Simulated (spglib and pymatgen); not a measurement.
Space group Pnma (No. 62); a = 11.1170 Å, b = 7.0124 Å, c = 10.3327 Å, α = β = γ = 90.00°

```tsv
atom	site	symmetry	x	y	z
Cs	4c	.m.	0.3229	0.2500	0.0318
I	4c	.m.	0.1656	0.2500	0.3641
I	4c	.m.	0.1272	0.7500	0.0534
I	4c	.m.	0.0673	0.2500	0.7614
```

**Question.** List the spots of the zero-order Laue zone for the beam along [110].

**Answer.** one of each Friedel pair, out to 0.44 1/Å (kinematic intensities, thin crystal, no double diffraction; above 0.5 % of the strongest):

```
hkl      g (1/Å)  d (Å)  I (%)
-------  -------  -----  -----
002        0.194  5.166     40
1 -1 1     0.194  5.144    3.4
1 -1 -1    0.194  5.144    3.4
1 -1 2     0.257  3.896    100
1 -1 -2    0.257  3.896    100
1 -1 3     0.336  2.978     50
1 -1 -3    0.336  2.978     50
2 -2 0     0.337  2.966     11
004        0.387  2.583     35
2 -2 2     0.389  2.572     55
2 -2 -2    0.389  2.572     55
1 -1 4     0.422  2.368     13
1 -1 -4    0.422  2.368     13
2 -2 3     0.445  2.247     77
2 -2 -3    0.445  2.247     77
```

Structure: Materials Project mp-22876, relaxed with DFT. Analysis: spglib and pymatgen, 0.01 Å.
